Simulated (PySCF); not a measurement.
Gas-phase reaction: SnI4 + 4 SnF3 → 2 SnI2 + 3 SnF4

Method: PySCF energies plus ideal-gas RRHO corrections (1 bar). † marks an energy on the PBE0/def2-TZVP geometry and frequencies. MP2 and CCSD(T) freeze the core. Open shells (unrestricted): SnF3 (multiplicity 2); the rest are closed-shell singlets. I, Sn: scalar-relativistic def2 core potential, no spin-orbit coupling. SnF3: computed as isolated molecules; such fragments, hydroxides, amides, oligomers or adducts are transient or little studied in the gas. MP2 isn't extrapolated to the basis-set limit. CCSD(T) isn't extrapolated to the basis-set limit.

```tsv
level	ΔH°(298 K), kJ
BLYP/def2-TZVP†	…
CCSD(T)/def2-SVP†	-331
M06-2X/def2-TZVP†	-265
MP2/def2-TZVPP†	…
PBE/def2-TZVP†	-260
```

**Question.** Fill in the missing entries.

**Answer.** 
- BLYP/def2-TZVP†, ΔH°(298 K), kJ: -263
- MP2/def2-TZVPP†, ΔH°(298 K), kJ: -338
